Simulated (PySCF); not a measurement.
Gas-phase reaction: 2 SiCl₃F = 2 Si + F₂ + 3 Cl₂

Computed with PySCF and rigid-rotor harmonic-oscillator thermochemistry at 1 bar. † marks an energy on the PBE0/def2-TZVP geometry and frequencies; other levels use their own. Open shells (unrestricted): Si (multiplicity 3); the rest are closed-shell singlets. Spin-orbit splitting is ignored; it lowers the true energy and changes the entropy of Si.

ωB97X-V/def2-TZVP† gives ΔH°(298 K) = 2718 kJ.

### Question
What do PBE0/def2-TZVP, BLYP/def2-TZVP†, ωB97M-V/def2-TZVP† give?

### Answer
PBE0/def2-TZVP: 2651 kJ; BLYP/def2-TZVP†: 2486 kJ; ωB97M-V/def2-TZVP†: 2706 kJ. For scale, ΔH°(298 K) is 2718 kJ at this level, 2706 kJ at ωB97M-V/def2-TZVP†, and runs from 2296 to 2782 kJ over the 20 levels computed.
